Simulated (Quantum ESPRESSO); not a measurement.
KRb2GaCl6, space group Fm-3m (No. 225):

```
CELL_PARAMETERS angstrom
      0.00000     5.38454     5.38454
      5.38454     0.00000     5.38454
      5.38454     5.38454     0.00000
ATOMIC_POSITIONS crystal
  K  0.50000 0.50000 0.50000
  Rb 0.75000 0.75000 0.75000
  Rb 0.25000 0.25000 0.25000
  Ga 0.00000 0.00000 0.00000
  Cl 0.77767 0.22233 0.22233
  Cl 0.22233 0.77767 0.77767
  Cl 0.22233 0.77767 0.22233
  Cl 0.77767 0.22233 0.77767
  Cl 0.22233 0.22233 0.77767
  Cl 0.77767 0.77767 0.22233
```
The cell comes from the Materials Project (a computed structure). It is KRb2GaCl6 in Fm-3m; whether this form has been observed was not checked. Stability against distortions was not tested.

| site | Wyckoff letter | site symmetry |
|---|---|---|
| K | b | m-3m |
| Rb | c | -43m |
| Ga | a | m-3m |
| Cl | e | 4mm |

Cores are frozen. Against all-electron runs on small test molecules, this scheme's |Vzz| missed by −3 to −9 % on Cl.

Question: Where does symmetry force the field gradient to vanish or to be axial, and what does a PBE PAW density (pw.x of a modified build of Quantum ESPRESSO, JTH datasets) with the all-electron reconstruction of Petrilli and co-workers give?

Answer: 
```csv
site,by symmetry,Vzz (a.u.),η_Q
K,vanishes (cubic site),0,–
Rb,vanishes (cubic site),0,–
Ga,vanishes (cubic site),0,–
Cl,"axial, η = 0 (an axis of order 3 or more)",1.333,0.00
```
